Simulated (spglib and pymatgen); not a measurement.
Space group Pmma (No. 51); a = 17.040 Å, b = 7.346 Å, c = 7.160 Å, α = β = γ = 90.00°

```csv
atom,site,symmetry,x,y,z
Rb,2f,mm2,0.2500,0.5000,0.0063
Nb,4i,.m.,0.1386,0.0000,0.3819
Nb,4h,.2.,0.5000,0.2068,0.5000
Br,4i,.m.,0.0868,0.0000,0.7204
Br,8l,1,0.0786,0.2546,0.1825
Br,4j,.m.,0.0847,0.5000,0.6371
Br,2e,mm2,0.2500,0.0000,0.0914
Br,4k,m..,0.2500,0.2363,0.5154
```

Task: Decompose the zone-centre vibrations into irreducible representations and say which are IR or Raman active.

Result: Point group mmm, 32 atoms in the primitive cell, 96 modes. Γ = 14Ag + 9B1g + 13B2g + 12B3g + 8Au + 15B1u + 11B2u + 14B3u. Acoustic: B1u + B2u + B3u. IR active: 14B1u + 10B2u + 13B3u. Raman active: 14Ag + 9B1g + 13B2g + 12B3g. Silent: 8Au. (Labels as in phonopy's character tables, standard setting.)

Task: Which tensor components does the point group allow?

Result: Point group: mmm
Centre of inversion: yes
Chiral (Sohncke) group: no
Spontaneous polarisation: forbidden
Dielectric tensor: 3 independent; non-zero ε11, ε22, ε33
Piezoelectric tensor: all zero
Elastic tensor: 9 independent; non-zero C11, C12, C13, C22, C23, C33, C44, C55, C66

(Cartesian frame: a along x, b in the xy plane; Voigt indices.)

Coordinates from mp-1201070 of the Materials Project (computed, not measured). By spglib and pymatgen, symprec 0.01 Å.
